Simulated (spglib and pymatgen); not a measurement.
# Ca₃Pd₂ in R-3

Space group R-3, hexagonal axes (No. 148); a = b = 8.9403 Å, c = 16.9115 Å, α = β = 90.00°, γ = 120.00°

```csv
atom,site,symmetry,x,y,z
Ca,3a,-3.,0.0000,0.0000,0.0000
Ca,6c,3.,0.0000,0.0000,0.2039
Ca,18f,1,0.0716,0.4166,0.2601
Pd,18f,1,0.3122,0.0575,0.1009
```

Q: Generate every atomic position in the conventional cell.

A: 45 atoms, in fractional coordinates:

| atom | x | y | z |
|---|---|---|---|
| Ca | 0.0000 | 0.0000 | 0.0000 |
| Ca | 0.3333 | 0.6667 | 0.6667 |
| Ca | 0.6667 | 0.3333 | 0.3333 |
| Ca | 0.0000 | 0.0000 | 0.2039 |
| Ca | 0.0000 | 0.0000 | 0.7961 |
| Ca | 0.3333 | 0.6667 | 0.4628 |
| Ca | 0.3333 | 0.6667 | 0.8706 |
| Ca | 0.6667 | 0.3333 | 0.1294 |
| Ca | 0.6667 | 0.3333 | 0.5372 |
| Ca | 0.0117 | 0.2617 | 0.5934 |
| Ca | 0.0716 | 0.4167 | 0.2601 |
| Ca | 0.0833 | 0.6784 | 0.0732 |
| Ca | 0.2500 | 0.9883 | 0.5934 |
| Ca | 0.2617 | 0.2500 | 0.4066 |
| Ca | 0.3216 | 0.4049 | 0.0732 |
| Ca | 0.3451 | 0.9284 | 0.2601 |
| Ca | 0.4049 | 0.0833 | 0.9268 |
| Ca | 0.4167 | 0.3451 | 0.7399 |
| Ca | 0.5833 | 0.6549 | 0.2601 |
| Ca | 0.5951 | 0.9167 | 0.0732 |
| Ca | 0.6549 | 0.0716 | 0.7399 |
| Ca | 0.6784 | 0.5951 | 0.9268 |
| Ca | 0.7383 | 0.7500 | 0.5934 |
| Ca | 0.7500 | 0.0117 | 0.4066 |
| Ca | 0.9167 | 0.3216 | 0.9268 |
| Ca | 0.9284 | 0.5833 | 0.7399 |
| Ca | 0.9883 | 0.7383 | 0.4066 |
| Pd | 0.0211 | 0.6092 | 0.5658 |
| Pd | 0.0575 | 0.7453 | 0.8991 |
| Pd | 0.0786 | 0.3545 | 0.7676 |
| Pd | 0.2547 | 0.3122 | 0.8991 |
| Pd | 0.2758 | 0.9214 | 0.7676 |
| Pd | 0.3122 | 0.0575 | 0.1009 |
| Pd | 0.3545 | 0.2758 | 0.2324 |
| Pd | 0.3908 | 0.4120 | 0.5658 |
| Pd | 0.4120 | 0.0211 | 0.4342 |
| Pd | 0.5880 | 0.9789 | 0.5658 |
| Pd | 0.6092 | 0.5880 | 0.4342 |
| Pd | 0.6455 | 0.7242 | 0.7676 |
| Pd | 0.6878 | 0.9425 | 0.8991 |
| Pd | 0.7242 | 0.0786 | 0.2324 |
| Pd | 0.7453 | 0.6878 | 0.1009 |
| Pd | 0.9214 | 0.6455 | 0.2324 |
| Pd | 0.9425 | 0.2547 | 0.1009 |
| Pd | 0.9789 | 0.3908 | 0.4342 |

Coordinates from mp-1104661 of the Materials Project (computed, not measured). (spglib and pymatgen; tolerance 0.01 Å.)
